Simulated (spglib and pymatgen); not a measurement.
Ce(Ge2Rh3)2 in P-6m2

```cif
data_CeGe4Rh6
_chemical_formula_sum 'Ce1 Ge4 Rh6'
_space_group_name_H-M_alt 'P-6m2'
_space_group_IT_number 187
_space_group_name_Hall 'P -6 2'
_cell_length_a 7.16849
_cell_length_b 7.16849
_cell_length_c 3.83843
_cell_angle_alpha 90.000
_cell_angle_beta 90.000
_cell_angle_gamma 120.000
loop_
_atom_site_label
_atom_site_type_symbol
_atom_site_symmetry_multiplicity
_atom_site_Wyckoff_symbol
_atom_site_fract_x
_atom_site_fract_y
_atom_site_fract_z
_atom_site_occupancy
Ce1 Ce 1 a 0.00000 0.00000 0.00000 1
Ge1 Ge 1 e 0.66667 0.33333 0.00000 1
Ge2 Ge 3 k 0.19835 0.39670 0.50000 1
Rh1 Rh 3 j 0.06612 0.53306 0.00000 1
Rh2 Rh 3 k 0.39776 0.19888 0.50000 1
```

**Question.** Do the factor-group analysis of the Γ-point phonons.

**Answer.** Point group -6m2, 11 atoms in the primitive cell, 33 modes. Γ = 3A1' + 3A2' + 8E' + 5A2'' + 3E''. Acoustic: E' + A2''. IR active: 7E' + 4A2''. Raman active: 3A1' + 7E' + 3E''. Silent: 3A2'. (Labels as in phonopy's character tables, standard setting.)

Coordinates from mp-1103596 of the Materials Project (computed, not measured). By spglib and pymatgen, symprec 0.01 Å.
